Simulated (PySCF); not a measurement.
Gas-phase reaction: InH₃ + 2 InH + C₃H₄ (propyne) = 3 InCH₃

Method: PySCF energies plus ideal-gas RRHO corrections (1 bar). † marks an energy on the PBE0/def2-TZVP geometry and frequencies; other levels use their own. MP2 and CCSD(T) freeze the core. All species are closed-shell singlets. In: scalar-relativistic def2 core potential, no spin-orbit coupling. InH₃, InH, InCH₃: computed as isolated molecules; such fragments, hydroxides, amides, oligomers or adducts are transient or little studied in the gas. MP2 isn't extrapolated to the basis-set limit. CCSD(T) isn't extrapolated to the basis-set limit.

```
level              ΔH°(298 K), kJ
-----------------  --------------
BLYP/def2-TZVP†               ___
CCSD(T)/def2-SVP†            -288
MP2/def2-TZVPP†              -346
PBE0/def2-QZVP†               ___
PBE0/def2-SVP†                ___
PBE0/def2-TZVP               -329
LDA/def2-TZVP†               -342
```

What belongs in the gaps?


- BLYP/def2-TZVP†, ΔH°(298 K), kJ: -302
- PBE0/def2-QZVP†, ΔH°(298 K), kJ: -333
- PBE0/def2-SVP†, ΔH°(298 K), kJ: -324
